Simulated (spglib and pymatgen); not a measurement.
Space group Fm-3m (No. 225); a = b = c = 6.587 Å, α = β = γ = 90.00°

```tsv
atom	site	symmetry	x	y	z
Li	8c	-43m	0.2500	0.2500	0.2500
Li	4b	m-3m	0.5000	0.5000	0.5000
In	4a	m-3m	0.0000	0.0000	0.0000
```

Problem. Do the factor-group analysis of the Γ-point phonons.

Solution. Point group m-3m, 4 atoms in the primitive cell, 12 modes. Γ = T2g + 3T1u. Acoustic: T1u. IR active: 2T1u. Raman active: T2g. Silent: none. (Labels as in phonopy's character tables, standard setting.)

Structure: Materials Project mp-867226, relaxed with DFT. (spglib and pymatgen; tolerance 0.01 Å.)
